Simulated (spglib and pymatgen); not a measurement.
**YGeRh2: a form to analyse**

Given:

```cif
data_Ge6Rh12Y6
_chemical_formula_sum 'Y6 Ge6 Rh12'
_space_group_name_H-M_alt 'P 1'
_space_group_IT_number 1
_cell_length_a 5.54424
_cell_length_b 5.54424
_cell_length_c 15.49549
_cell_angle_alpha 90.000
_cell_angle_beta 90.000
_cell_angle_gamma 120.000
loop_
_space_group_symop_operation_xyz
  'x, y, z'
loop_
_atom_site_label
_atom_site_type_symbol
_atom_site_fract_x
_atom_site_fract_y
_atom_site_fract_z
_atom_site_occupancy
Y1 Y 0.66667 0.33333 0.03816 1
Y2 Y 0.33333 0.66667 0.96184 1
Y3 Y 0.33333 0.66667 0.53816 1
Y4 Y 0.66667 0.33333 0.46184 1
Y5 Y 0.66667 0.33333 0.25000 1
Y6 Y 0.33333 0.66667 0.75000 1
Ge1 Ge 0.00000 0.00000 0.75000 1
Ge2 Ge 0.00000 0.00000 0.25000 1
Ge3 Ge 0.66667 0.33333 0.75000 1
Ge4 Ge 0.33333 0.66667 0.25000 1
Ge5 Ge 0.00000 0.00000 0.50000 1
Ge6 Ge 0.00000 0.00000 0.00000 1
Rh1 Rh 0.33546 0.16773 0.62820 1
Rh2 Rh 0.66454 0.83227 0.37180 1
Rh3 Rh 0.16773 0.33546 0.12820 1
Rh4 Rh 0.83227 0.66454 0.87180 1
Rh5 Rh 0.83227 0.16773 0.62820 1
Rh6 Rh 0.16773 0.83227 0.37180 1
Rh7 Rh 0.66454 0.83227 0.12820 1
Rh8 Rh 0.33546 0.16773 0.87180 1
Rh9 Rh 0.83227 0.66454 0.62820 1
Rh10 Rh 0.16773 0.33546 0.37180 1
Rh11 Rh 0.16773 0.83227 0.12820 1
Rh12 Rh 0.83227 0.16773 0.87180 1
```

### Question
Reduce this cell to its standard setting and name the space group.

### Answer
Hexagonal, point group 6/mmm, Pearson symbol hP24; the primitive cell holds 24 atoms. Sites, in one of the equivalent choices of origin:

Space group P6₃/mmc (No. 194); a = 5.544 Å, b = 5.544 Å, c = 15.495 Å, α = 90.00°, β = 90.00°, γ = 120.00°

| atom | site | symmetry | x | y | z |
|---|---|---|---|---|---|
| Y | 4f | 3m. | 0.6667 | 0.3333 | 0.0382 |
| Y | 2d | -6m2 | 0.6667 | 0.3333 | 0.2500 |
| Ge | 2b | -6m2 | 0.0000 | 0.0000 | 0.2500 |
| Ge | 2c | -6m2 | 0.3333 | 0.6667 | 0.2500 |
| Ge | 2a | -3m. | 0.0000 | 0.0000 | 0.0000 |
| Rh | 12k | .m. | 0.1677 | 0.3355 | 0.1282 |

Structure: Materials Project mp-1207662, relaxed with DFT. By spglib and pymatgen, symprec 0.01 Å.
